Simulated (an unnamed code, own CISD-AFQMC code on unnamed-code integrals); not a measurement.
H2Al, SMILES `[AlH2-]` (excited triplet) (charge -1, multiplicity 3). This triplet is an excited state, 0.59 eV above the relaxed singlet at the level composite: frozen-core CCSD(T) with HF/aug-cc-pV5Z and the correlation energy extrapolated as X^-3 from aug-cc-pVQZ and aug-cc-pV5Z, plus phaseless AFQMC minus CCSD(T) in aug-cc-pVTZ // B3LYP-D3(BJ)/def2-TZVPD (unnamed code).

Cartesian coordinates (Å):
SMILES: [AlH2-]
```xyz
3

Al    -0.0013     0.5606     0.0000
H     -1.3914    -0.2833     0.0000
H      1.3927    -0.2772     0.0000
```
Charge -1, spin multiplicity 3.

Frozen-core energies in aug-cc-pVDZ from the unnamed code at a geometry from B3LYP-D3(BJ)/def2-TZVPD; the HF reference has <S^2> = 2.00 and the T1 diagnostic is 0.020.

```tsv
level	energy (Ha)
HF	-243.02867
MP2	-243.09771
CCSD	-243.11993
CCSD(T)	-243.12206
```

### Question
Estimate the energies of CCSDT, phaseless AFQMC, CISD trial (own CISD-AFQMC code on the unnamed code integrals; ±0.11 mHa) and CCSDT(Q), and give each level's difference from CCSDT(Q).

### Answer

```csv
level,energy (Ha),difference from CCSDT(Q) (mHa)
MP2,-243.09771,25.16
CCSD,-243.11993,2.94
CCSD(T),-243.12206,0.81
CCSDT,-243.12282,0.05
"phaseless AFQMC, CISD trial (own CISD-AFQMC code on the unnamed code integrals; ±0.11 mHa)",-243.12277,0.10
CCSDT(Q),-243.12287,0.00
```
